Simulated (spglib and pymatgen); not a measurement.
A powder of Tb₂NiAs₂ is hexagonal.

Simulated powder pattern, Cu Kα, λ = 1.54184 Å (kinematic, ideal powder, no thermal factors, no anomalous dispersion; the 18 strongest lines at most, above 1 %, up to 2θ = 90°):

```csv
2θ (°),I/Imax (%)
25.68,27
31.32,100
35.60,57
40.51,26
43.83,69
45.92,5.2
51.39,12
51.73,10.0
54.86,21
57.69,14
61.21,7.7
69.79,29
72.73,18
75.18,12
78.29,7.5
78.67,9.6
80.56,11
86.45,4.8
```

**Question.** What lattice and cell parameters give these lines?

**Answer.** Centring P, a = b = 4.131 Å, c = 14.226 Å, α = β = 90.00°, γ = 120.00°. Lines: 25.68° (1 0 -1 1), 31.32° (1 0 -1 3), 35.60° (1 0 -1 4), 40.51° (1 0 -1 5), 43.83° (1 1 -2 0), 45.92° (1 0 -1 6), 51.39° (0008), 51.73° (1 0 -1 7), 54.86° (2 0 -2 3), 57.69° (2 0 -2 4), 61.21° (2 0 -2 5), 69.79° (1 1 -2 8), 72.73° (2 1 -3 3), 75.18° (2 1 -3 4), 78.29° (2 1 -3 5), 78.67° (1 0 -1 11), 80.56° (3 0 -3 0), 86.45° (2 1 -3 7). The structure behind the pattern has space group P6₃mc (No. 186); the lines alone need not fix it.

Structure: Materials Project mp-1206762, relaxed with DFT. (spglib and pymatgen; tolerance 0.01 Å.)
